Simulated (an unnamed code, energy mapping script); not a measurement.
## VBr2O monolayer: J from the energies of magnetic orders

Aim: the exchange couplings of VBr2O monolayer from the energies of a few collinear orders, and the ordering temperature that they give.

Method: PBE; plane waves, collinear spin, no spin–orbit coupling, in the unnamed code.

This is a report of a sequence of runs, with most program output left out.

In doubt: warnings of the run leave room for a lower electronic state (steps 3, 5), so energies may not be the lowest and differences between runs may mislead.

**1. The starting structure**

The cell holds 4 atoms: 1 V, 2 Br and 1 O. Cell: a = 3.667 Å, b = 3.604 Å, c = 18.540 Å, α = 90.0°, β = 90.0°, γ = 90.0°. It derives from VBr2O. one layer cut from the bulk crystal, unrelaxed, 15 A of vacuum. Vacuum lies along c.

The cell comes from a database of computed structures, and need not be the one that the compound takes in experiment.

No correction acts on the open shell here, which makes this the cheap baseline.

**2. Parallel start in cell A (8 atoms)**

The parallel order is the zero of energy for this cell and mesh.

Contents of input.yaml:

```yaml
crystal:
  lattice:
    - [3.667219968, 0.000485376, 0.0]
    - [-0.000954, 7.20786619, 0.0]
    - [0.0, 0.0, 18.539602]
  atoms:
    - { symbol: V, position: [0.0, 0.0, 0.5], spin: 2.0 }
    - { symbol: V, position: [0.0, 0.5, 0.5], spin: 2.0 }
    - { symbol: Br, position: [0.5, 0.0, 0.595461] }
    - { symbol: Br, position: [0.5, 0.5, 0.595461] }
    - { symbol: Br, position: [0.5, 0.0, 0.404539] }
    - { symbol: Br, position: [0.5, 0.5, 0.404539] }
    - { symbol: O, position: [0.0, 0.25, 0.5] }
    - { symbol: O, position: [0.0, 0.75, 0.5] }
magnetization:
  spin_polarized: true
kpoints:
  mp_grid: { grid: [7, 4, 1] }
hamiltonian:
  xc: pbe
scf:
  occupations: { method: fermi_dirac, width: 0.05 }
output:
  eigenvalues: true
```

Started as:

```sh
$ dft run input.yaml --threads 4 --pin off --max-ram 8192MiB --backend cpu --events-out ev --progress --plain --runs-dir out
```

Wall time 12 s (4 threads of Arm Neoverse V1, shared host); peak memory 1.2 GiB; 47 s of CPU time.

Spin moment in the sphere by atom:

```csv
atom,spin moment in the sphere (μB)
V1,0.794
V2,0.794
Br3,-0.026
Br4,-0.026
Br5,-0.026
Br6,-0.026
O7,-0.093
O8,-0.093
```

The run ends ferromagnetic.

**3. Run 2 (compensated +−; cell A, 8 atoms)**

This order reverses 2 of the 2 neighbours at 3.60 Å, 0 of the 2 neighbours at 3.67 Å and 4 of the 4 neighbours at 5.14 Å, counted for an average magnetic atom.

Edit input.yaml of step 2 so:

```diff
@@ -7,3 +7,3 @@
     - { symbol: V, position: [0.0, 0.0, 0.5], spin: 2.0 }
-    - { symbol: V, position: [0.0, 0.5, 0.5], spin: 2.0 }
+    - { symbol: V, position: [0.0, 0.5, 0.5], spin: -2.0 }
     - { symbol: Br, position: [0.5, 0.0, 0.595461] }
```

Run time: 8.2 s. Hardware: 4 threads; peak memory 1.1 GiB; 31 s of CPU time.

Spin moment in the sphere by atom:

```csv
atom,spin moment in the sphere (μB)
V1,0.745
V2,-0.745
Br3,0.005
Br4,-0.005
Br5,0.005
Br6,-0.005
O7,0.000
O8,0.000
```

The run ends antiferromagnetic, 12.50 meV a magnetic atom above the parallel order of its cell (energies taken at zero occupation width, not the printed F).

**4. Run 3 (parallel; cell B, 8 atoms)**

A new cell needs its own zero of energy.

This run holds the same structure in another cell (a 3.667 → 7.334 Å, b 7.208 → 3.604 Å).

Contents of input.yaml:

```yaml
crystal:
  lattice:
    - [7.334439936, 0.000970752, 0.0]
    - [-0.000477, 3.603933095, 0.0]
    - [0.0, 0.0, 18.539602]
  atoms:
    - { symbol: V, position: [0.0, 0.0, 0.5], spin: 2.0 }
    - { symbol: V, position: [0.5, 0.0, 0.5], spin: 2.0 }
    - { symbol: Br, position: [0.25, 0.0, 0.595461] }
    - { symbol: Br, position: [0.75, 0.0, 0.595461] }
    - { symbol: Br, position: [0.25, 0.0, 0.404539] }
    - { symbol: Br, position: [0.75, 0.0, 0.404539] }
    - { symbol: O, position: [0.0, 0.5, 0.5] }
    - { symbol: O, position: [0.5, 0.5, 0.5] }
magnetization:
  spin_polarized: true
kpoints:
  mp_grid: { grid: [4, 7, 1] }
hamiltonian:
  xc: pbe
scf:
  occupations: { method: fermi_dirac, width: 0.05 }
output:
  eigenvalues: true
```

The job ended after 13 s (4 threads; peak memory 1.1 GiB; 48 s of CPU time).

The run ends ferromagnetic. For each magnetic atom its energy differs from the parallel run of the first cell by -0.26 meV, an error that one common reference would have brought in.

**5. Compensated +− start in cell B (8 atoms)**

This order reverses 0 of the 2 neighbours at 3.60 Å, 2 of the 2 neighbours at 3.67 Å and 4 of the 4 neighbours at 5.14 Å, counted for an average magnetic atom.

Edit input.yaml of step 4 so:

```diff
@@ -7,3 +7,3 @@
     - { symbol: V, position: [0.0, 0.0, 0.5], spin: 2.0 }
-    - { symbol: V, position: [0.5, 0.0, 0.5], spin: 2.0 }
+    - { symbol: V, position: [0.5, 0.0, 0.5], spin: -2.0 }
     - { symbol: Br, position: [0.25, 0.0, 0.595461] }
```

The job ended after 8.6 s (4 threads; peak memory 1.1 GiB; 32 s of CPU time).

The run ends antiferromagnetic, 2.14 meV a magnetic atom below the parallel order of its cell (energies taken at zero occupation width, not the printed F).

**6. Parallel start in cell C (8 atoms)**

The parallel order again, as the reference for this cell.

This run holds the same structure in another cell (a 7.334 → 5.142 Å, b 3.604 → 7.208 Å, γ 90.0 → 45.5°).

Contents of input.yaml:

```yaml
crystal:
  lattice:
    - [3.666742968, 3.604418471, 0.0]
    - [-0.000954, 7.20786619, 0.0]
    - [0.0, 0.0, 18.539602]
  atoms:
    - { symbol: V, position: [0.0, 0.0, 0.5], spin: 2.0 }
    - { symbol: V, position: [0.0, 0.5, 0.5], spin: 2.0 }
    - { symbol: Br, position: [0.5, 0.75, 0.595461] }
    - { symbol: Br, position: [0.5, 0.25, 0.595461] }
    - { symbol: Br, position: [0.5, 0.75, 0.404539] }
    - { symbol: Br, position: [0.5, 0.25, 0.404539] }
    - { symbol: O, position: [0.0, 0.25, 0.5] }
    - { symbol: O, position: [0.0, 0.75, 0.5] }
magnetization:
  spin_polarized: true
kpoints:
  mp_grid: { grid: [7, 7, 1] }
hamiltonian:
  xc: pbe
scf:
  occupations: { method: fermi_dirac, width: 0.05 }
output:
  eigenvalues: true
```

It took 15 s on 4 threads; peak memory 1.3 GiB; 59 s of CPU time.

The run ends ferromagnetic. For each magnetic atom its energy differs from the parallel run of the first cell by 2.25 meV, an error that one common reference would have brought in.

**7. Compensated +− start in cell C (8 atoms)**

This order reverses 2 of the 2 neighbours at 3.60 Å, 2 of the 2 neighbours at 3.67 Å and 0 of the 4 neighbours at 5.14 Å, counted for an average magnetic atom.

Edit input.yaml of step 6 so:

```diff
@@ -7,3 +7,3 @@
     - { symbol: V, position: [0.0, 0.0, 0.5], spin: 2.0 }
-    - { symbol: V, position: [0.0, 0.5, 0.5], spin: 2.0 }
+    - { symbol: V, position: [0.0, 0.5, 0.5], spin: -2.0 }
     - { symbol: Br, position: [0.5, 0.75, 0.595461] }
```

Run time: 11 s. Hardware: 4 threads; peak memory 1.3 GiB; 42 s of CPU time.

The run ends antiferromagnetic, 1.52 meV a magnetic atom below the parallel order of its cell (energies taken at zero occupation width, not the printed F).

**8. Order 7: parallel, cell D of 12 atoms**

Contents of input.yaml:

```yaml
crystal:
  lattice:
    - [11.001659904, 0.001456128, 0.0]
    - [-0.000477, 3.603933095, 0.0]
    - [0.0, 0.0, 18.539602]
  atoms:
    - { symbol: V, position: [0.0, 0.0, 0.5], spin: 2.0 }
    - { symbol: V, position: [0.333333333, 0.0, 0.5], spin: 2.0 }
    - { symbol: V, position: [0.666666667, 0.0, 0.5], spin: 2.0 }
    - { symbol: Br, position: [0.166666667, 0.0, 0.595461] }
    - { symbol: Br, position: [0.5, 0.0, 0.595461] }
    - { symbol: Br, position: [0.833333333, 0.0, 0.595461] }
    - { symbol: Br, position: [0.166666667, 0.0, 0.404539] }
    - { symbol: Br, position: [0.5, 0.0, 0.404539] }
    - { symbol: Br, position: [0.833333333, 0.0, 0.404539] }
    - { symbol: O, position: [0.0, 0.5, 0.5] }
    - { symbol: O, position: [0.333333333, 0.5, 0.5] }
    - { symbol: O, position: [0.666666667, 0.5, 0.5] }
magnetization:
  spin_polarized: true
kpoints:
  mp_grid: { grid: [3, 7, 1] }
hamiltonian:
  xc: pbe
scf:
  occupations: { method: fermi_dirac, width: 0.05 }
output:
  eigenvalues: true
```

Elapsed: 17 s, on 4 threads; peak memory 1.8 GiB.

The run ends ferromagnetic. For each magnetic atom its energy differs from the parallel run of the first cell by -0.66 meV, an error that one common reference would have brought in.

**9. Order 8: uncompensated ++−, cell D of 12 atoms**

This order reverses 0 of the 2 neighbours at 3.60 Å, 1.33 of the 2 neighbours at 3.67 Å and 2.67 of the 4 neighbours at 5.14 Å, counted for an average magnetic atom.

Edit input.yaml of step 8 so:

```diff
@@ -8,3 +8,3 @@
     - { symbol: V, position: [0.333333333, 0.0, 0.5], spin: 2.0 }
-    - { symbol: V, position: [0.666666667, 0.0, 0.5], spin: 2.0 }
+    - { symbol: V, position: [0.666666667, 0.0, 0.5], spin: -2.0 }
     - { symbol: Br, position: [0.166666667, 0.0, 0.595461] }
```

Elapsed: 22 s, on 4 threads; peak memory 1.8 GiB.

The run ends ferrimagnetic, 2.58 meV a magnetic atom below the parallel order of its cell (energies taken at zero occupation width, not the printed F).

**10. Parallel start in cell E (12 atoms)**

This run holds the same structure in another cell (a 11.002 → 5.142 Å, b 3.604 → 10.812 Å, γ 90.0 → 45.5°).

Contents of input.yaml:

```yaml
crystal:
  lattice:
    - [3.666742968, 3.604418471, 0.0]
    - [-0.001431, 10.811799285, 0.0]
    - [0.0, 0.0, 18.539602]
  atoms:
    - { symbol: V, position: [0.0, 0.0, 0.5], spin: 2.0 }
    - { symbol: V, position: [0.0, 0.333333333, 0.5], spin: 2.0 }
    - { symbol: V, position: [0.0, 0.666666667, 0.5], spin: 2.0 }
    - { symbol: Br, position: [0.5, 0.833333333, 0.595461] }
    - { symbol: Br, position: [0.5, 0.166666667, 0.595461] }
    - { symbol: Br, position: [0.5, 0.5, 0.595461] }
    - { symbol: Br, position: [0.5, 0.833333333, 0.404539] }
    - { symbol: Br, position: [0.5, 0.166666667, 0.404539] }
    - { symbol: Br, position: [0.5, 0.5, 0.404539] }
    - { symbol: O, position: [0.0, 0.166666667, 0.5] }
    - { symbol: O, position: [0.0, 0.5, 0.5] }
    - { symbol: O, position: [0.0, 0.833333333, 0.5] }
magnetization:
  spin_polarized: true
kpoints:
  mp_grid: { grid: [7, 4, 1] }
hamiltonian:
  xc: pbe
scf:
  occupations: { method: fermi_dirac, width: 0.05 }
output:
  eigenvalues: true
```

Elapsed: 30 s, on 4 threads; peak memory 2.2 GiB; 2 min of CPU time.

The run ends ferromagnetic. For each magnetic atom its energy differs from the parallel run of the first cell by 2.03 meV, an error that one common reference would have brought in.

**11. Order 10: uncompensated ++−, cell E of 12 atoms**

This order reverses 1.33 of the 2 neighbours at 3.60 Å, 1.33 of the 2 neighbours at 3.67 Å and 1.33 of the 4 neighbours at 5.14 Å, counted for an average magnetic atom.

Edit input.yaml of step 10 so:

```diff
@@ -8,3 +8,3 @@
     - { symbol: V, position: [0.0, 0.333333333, 0.5], spin: 2.0 }
-    - { symbol: V, position: [0.0, 0.666666667, 0.5], spin: 2.0 }
+    - { symbol: V, position: [0.0, 0.666666667, 0.5], spin: -2.0 }
     - { symbol: Br, position: [0.5, 0.833333333, 0.595461] }
```

Run time: 33 s. Hardware: 4 threads; peak memory 2.2 GiB; 2.1 min of CPU time.

The run ends ferrimagnetic, 1.63 meV a magnetic atom below the parallel order of its cell (energies taken at zero occupation width, not the printed F).

**12. From energies to couplings**

Each energy difference is a sum of couplings weighted by the pairs that the order reverses. A few near shells are fitted to the differences by least squares. Energies are those extrapolated to zero occupation width, not the free energies F.

Energies from the parallel order of the same cell:

```csv
order,atoms,energy (meV a magnetic atom),moments (μB),moments kept as typed,"opposed neighbours at 3.60, 3.67, 5.14 Å"
parallel in cell A,8,0.00,0.79,yes,"0, 0, 0"
compensated +− in cell A,8,12.50,0.74,yes,"2, 0, 4"
parallel in cell B,8,0.00,0.80,yes,"0, 0, 0"
compensated +− in cell B,8,-2.14,0.74,yes,"0, 2, 4"
parallel in cell C,8,0.00,0.79,yes,"0, 0, 0"
compensated +− in cell C,8,-1.52,0.72,yes,"2, 2, 0"
parallel in cell D,12,0.00,0.79,yes,"0, 0, 0"
uncompensated ++− in cell D,12,-2.58,0.73 to 0.77,yes,"0, 1.33, 2.67"
parallel in cell E,12,0.00,0.79,yes,"0, 0, 0"
uncompensated ++− in cell E,12,-1.63,0.70 to 0.75,yes,"1.33, 1.33, 1.33"
```

Fitted to E = −Σ J e·e over ordered pairs of unit vectors (J > 0 favours parallel moments):

```csv
pair,distance (Å),neighbours,J (meV)
V–V,3.60,2,1.71
V–V,3.67,2,-2.09
V–V,5.14,4,0.709
V–V,7.21,2,-0.943
```

These orders cannot tell some unfitted shells from fitted ones: the value at 3.67 Å holds J(3.67) + 2 J(8.09) and the value at 7.21 Å holds J(7.21) − J(8.09); other unfitted shells add to the values wholly or in part.

Adding the shell at 7.33 Å gives 1.6, -2.0, 0.74, -0.54 and -0.43 meV, an exact solve that tests nothing.

Limits of this fit: some orders are gapless and others have a gap; open shells started apart; the parallel runs differ by 2.9 meV between cells, so mesh or basis is not converged.

**13. Against another level**

The first set of orders, under PBE+U (3.2 eV), took 16 min of CPU time summed over its finished orders (seed run apart), these 11 min.

```csv
quantity,this set,first set
"J at 3.60 Å, meV",1.71,2.74
"J at 3.67 Å, meV",-2.09,0.488
"J at 5.14 Å, meV",0.709,0.125
"J at 7.21 Å, meV",-0.943,0.0970
```

The coupling that led in the first set goes from 2.74 to 1.71 meV.

**14. Outcome**

| Property | Result |
| --- | --- |
| lowest order tried | uncompensated ++− in cell D |
| largest fitted value (a combination of shells), V–V at 3.67 Å | -2.09 meV |

In words: Of the orders tried, VBr2O monolayer prefers the order “uncompensated ++− in cell D” under PBE, with 0 of 2 neighbours at 3.60 Å, 1.33 of 2 neighbours at 3.67 Å and 2.67 of 4 neighbours at 5.14 Å opposed. The next opposed order lies only 0.44 meV higher, so the two are not resolved. The coupling at 3.67 Å is -4.3 times that of the first set, at 0.68 times the CPU time. The largest fitted value is -2.1 meV, at 3.67 Å. It is a combination of shells that these orders cannot split, so neither its size nor its sign can be laid on that pair alone. The orders also reverse pairs at 7.33, 8.09 and 8.17 Å, which are not fitted, so the fitted values hold their part too. With 5 differences for 4 couplings the fit misses by 0.80 meV at most, which is not small: farther shells, terms beyond the Heisenberg form or the mesh can cause that. In the fitted orders moments change by up to 12 % against the parallel run of the same cell, so the mapping is rough. The fit is in doubt: some orders are gapless and others have a gap, open shells started apart and the parallel runs differ by 2.9 meV between cells, so mesh or basis is not converged. The couplings are then rough, the small ones most of all.

[Logs and program files are shortened in this print: banners, set-up blocks, solver, clock and traceback lines can be left out without a mark of their own.]

[Logs are printed without paths, hosts, clocks, repeated set-up lines and the standing remarks that a program may print on its own settings, such as how far it seeks lower states.]

[Hosts, paths, dates, database ids (printed as entryN), source tags and the programs' standing remarks are cut or masked in the printed files.]

[Where a cell is said to come from a database of computed structures, the database is the Materials Project.]
